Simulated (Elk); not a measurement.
# Elk run on CoAl (P1, 2 atoms in the cell): self-consistent single point

Computed with PBE, all-electron FP-LAPW, Elk's shipped species files, APW+lo basis with extra local orbitals (Elk).

The input file:

```
tasks
  0

xctype
  20

tforce
  .true.

rgkmax
  8.0

gmaxvr
  18.0

lmaxapw
  10

lmaxo
  8

nxlo
  2

lorbcnd
  .true.

lradstp
  2

nrmtscf
  2.0

rmtscf
  0.94

lmaxi
  4

stype
  0

swidth
  0.00499791

avec
    5.4046167164    0.0000000000    0.0000000000
    0.0000000000    5.4046167164    0.0000000000
    0.0000000000    0.0000000000    5.4046167164

sppath
  'species/'

atoms
  2   : nspecies
  'Al.in'   : spfname
  1   : natoms; atposl, bfcmt below
  0.4991320000  0.5015210000  0.4902240000    0.0 0.0 0.0
  'Co.in'   : spfname
  1   : natoms; atposl, bfcmt below
  0.0008680000  -0.0015210000  0.0097760000    0.0 0.0 0.0

ngridk
  8 8 8
```

Log, with long lists cut:

```
│ Elk code version 10.2.4 │

All units are atomic (Hartree, Bohr, etc.)

│ Ground-state run starting from atomic densities │

Lattice vectors :
   5.404616716       0.000000000       0.000000000
   0.000000000       5.404616716       0.000000000
   0.000000000       0.000000000       5.404616716

Unit cell volume      :    157.8682157
Brillouin zone volume :    1.571248603

Muffin-tin inner radius fraction :   0.1000000000E-01

Nuclei treated as point charges

Species :    1 (Al)
 parameters loaded from : Al.in
 name : aluminium
 nuclear charge    :   -13.00000000
 electronic charge :    13.00000000
 atomic mass :    49184.33492
 muffin-tin radius :    2.068000000
 number of radial points in muffin-tin :    799
 atomic positions (lattice), magnetic fields (Cartesian) :
   1 :   0.00000000  0.00000000  0.00000000    0.00000000  0.00000000  0.00000000

Species :    2 (Co)
 parameters loaded from : Co.in
 name : cobalt
 nuclear charge    :   -27.00000000
 electronic charge :    27.00000000
 atomic mass :    107428.6517
 muffin-tin radius :    2.256000000
 number of radial points in muffin-tin :    999
 atomic positions (lattice), magnetic fields (Cartesian) :
   1 :   0.50173600  0.49695800  0.51955200    0.00000000  0.00000000  0.00000000

Total number of atoms per unit cell :    2

Spin treatment :
 spin-unpolarised

Number of Bravais lattice symmetries :   48
Number of crystal symmetries         :    1
Crystal has no inversion symmetry
Complex Hermitian eigensolver will be used

k-point grid :      8     8     8
k-point offset :    0.000000000       0.000000000       0.000000000
k-point set is reduced with full crystal symmetry group
Total number of k-points :      512

Muffin-tin radius times maximum |G+k| :    8.000000000
 using average radius
Maximum |G+k| for APW functions       :    3.700277521
Maximum (1/2)|G+k|²                   :    6.846026866
Maximum |G| for potential and density :    18.00000000
 potential will be trimmed for |G| > 2 gkmax
Constant for pseudocharge density :   10
Radial integration step length :    2

G-vector grid sizes :     32    32    32
Number of G-vectors :    15515

Maximum angular momentum used for
 APW functions                      :   10
 outer part of muffin-tin           :    8
 inner part of muffin-tin           :    4

Total nuclear charge    :   -40.00000000
Total core charge       :    16.00000000
Total valence charge    :    24.00000000
Total excess charge     :    0.000000000
Total electronic charge :    40.00000000

Effective Wigner radius, rₛ :   0.9803519867

Number of empty states         :    8
Total number of valence states :   20
Total number of core states    :   16

Conduction state local-orbitals added automatically
Total number of local-orbitals :  214

Exchange-correlation functional :     20     0     0
 Perdew-Burke-Ernzerhof, Phys. Rev. Lett. 77, 3865 (1996)
 gradient requirement :    1
 generalised gradient approximation (GGA)

Smearing type :    0
 Gaussian
Smearing width :   0.4997910000E-02
Effective electronic temperature (K) :    1578.215154

Mixing type :    3
 Broyden mixing, J. Phys. A: Math. Gen. 17, L317 (1984)

Kohn-Sham potential initialised from atomic data

│ Self-consistent loop started │
│ Loop number : 1 │
 total energy                :     -1644.77929050
│ Loop number : 2 │
 total energy                :     -1644.35057302
RMS change in Kohn-Sham potential (target) :   0.4217563342     (  0.1000000000E-05)
Absolute change in total energy (target)   :   0.4287174766     (  0.1000000000E-03)
│ Loop number : 3 │
 total energy                :     -1645.01717782
RMS change in Kohn-Sham potential (target) :   0.4228535571     (  0.1000000000E-05)
Absolute change in total energy (target)   :   0.5594254251     (  0.1000000000E-03)
│ Loop number : 4 │
 total energy                :     -1643.24308781
RMS change in Kohn-Sham potential (target) :   0.3399823208     (  0.1000000000E-05)
Absolute change in total energy (target)   :    1.634233651     (  0.1000000000E-03)
│ Loop number : 5 │
 total energy                :     -1639.78224395
RMS change in Kohn-Sham potential (target) :   0.1594954187     (  0.1000000000E-05)
Absolute change in total energy (target)   :    3.869402272     (  0.1000000000E-03)
│ Loop number : 6 │
 total energy                :     -1637.57904197
RMS change in Kohn-Sham potential (target) :   0.5262010386E-01 (  0.1000000000E-05)
Absolute change in total energy (target)   :    3.170552553     (  0.1000000000E-03)
│ Loop number : 7 │
 total energy                :     -1636.46851978
RMS change in Kohn-Sham potential (target) :   0.2409168419E-02 (  0.1000000000E-05)
Absolute change in total energy (target)   :    1.903160326     (  0.1000000000E-03)
│ Loop number : 8 │
 total energy                :     -1636.39343596
RMS change in Kohn-Sham potential (target) :   0.9147966328E-03 (  0.1000000000E-05)
Absolute change in total energy (target)   :   0.5508739038     (  0.1000000000E-03)
│ Loop number : 9 │
 total energy                :     -1636.38154994
RMS change in Kohn-Sham potential (target) :   0.3732465019E-03 (  0.1000000000E-05)
Absolute change in total energy (target)   :   0.1496044906     (  0.1000000000E-03)
│ Loop number : 10 │
 total energy                :     -1636.35668239
RMS change in Kohn-Sham potential (target) :   0.2781282672E-03 (  0.1000000000E-05)
Absolute change in total energy (target)   :   0.6226867729E-01 (  0.1000000000E-03)
│ Loop number : 11 │
 total energy                :     -1636.36786630
RMS change in Kohn-Sham potential (target) :   0.2214633199E-04 (  0.1000000000E-05)
Absolute change in total energy (target)   :   0.4383256106E-02 (  0.1000000000E-03)
│ Loop number : 12 │
 total energy                :     -1636.36849382
RMS change in Kohn-Sham potential (target) :   0.4744115055E-05 (  0.1000000000E-05)
Absolute change in total energy (target)   :   0.4682897929E-03 (  0.1000000000E-03)
│ Loop number : 13 │
 total energy                :     -1636.36873838
RMS change in Kohn-Sham potential (target) :   0.3969759837E-05 (  0.1000000000E-05)
Absolute change in total energy (target)   :   0.1274875840E-03 (  0.1000000000E-03)
│ Loop number : 14 │
 total energy                :     -1636.36864044
RMS change in Kohn-Sham potential (target) :   0.1978647827E-05 (  0.1000000000E-05)
Absolute change in total energy (target)   :   0.6606877696E-04 (  0.1000000000E-03)
│ Loop number : 15 │
 total energy                :     -1636.36856161
RMS change in Kohn-Sham potential (target) :   0.2605588086E-06 (  0.1000000000E-05)
Absolute change in total energy (target)   :   0.9535130471E-04 (  0.1000000000E-03)
Convergence targets achieved

│ Loop number : 16 │

Energies :
 Fermi                       :     0.359570520661
 sum of eigenvalues          :     -929.990640467
 electron kinetic            :      1657.38671697
 core electron kinetic       :      1460.01390134
 Coulomb                     :     -3215.30587076
 Coulomb potential           :     -2485.67076956
 nuclear-nuclear             :     -232.781715072
 electron-nuclear            :     -3479.37754183
 Hartree                     :      496.853386137
 Madelung                    :     -1972.47048599
 xc potential                :     -101.706587882
 exchange                    :     -76.6549524411
 correlation                 :     -1.79444567165
 total energy                :     -1636.36855191

Density of states at Fermi energy :    28.80801970
 (states/Hartree/unit cell)

Estimated indirect band gap :   0.3164113700E-02
 from k-point    262 to k-point    477
Estimated direct band gap   :   0.1362998222E-01
 at k-point    277

Charges :
 core                        :    16.00000000
 valence                     :    24.00000000
 interstitial                :    2.803872202
 muffin-tins (core leakage)
  species :    1 (Al)
   atom    1                 :    11.12101886     (  0.9589659194E-03)
  species :    2 (Co)
   atom    1                 :    26.07510894     (  0.1023405268E-02)
 total in muffin-tins        :    37.19612780
 total calculated charge     :    39.99793102
 total charge                :    40.00000000
 error                       :   0.2068980473E-02

│ Self-consistent loop stopped │

Forces :
 species :    1 (Al)
  atom :    1
   Hellmann-Feynman          :    -0.00095261    0.00165103   -0.01064090
   IBS                       :     0.00163950   -0.00285211    0.01827075
   total force               :     0.00068689   -0.00120108    0.00762985
   total magnitude           :     0.00775429
 species :    2 (Co)
  atom :    1
   Hellmann-Feynman          :    -0.00480072    0.00842077   -0.05372964
   IBS                       :     0.00411384   -0.00721969    0.04609979
   total force               :    -0.00068689    0.00120108   -0.00762985
   total magnitude           :     0.00775429
```

The run converged in 16 iterations. The count includes the last loop, which Elk runs after its targets are met.

The starting cell has typed, rounded lattice constants, without a prior relaxation at this level. Its atoms were displaced at random from the sites of space group no. 221. Spin polarisation is off. Values depend on the basis (sphere radii, cutoffs, local orbitals), which need not be converged. The log's line on a gap gives a spacing of levels on this mesh, which the program prints for metals too.

Cost on one core of a shared machine: roughly 6 min.
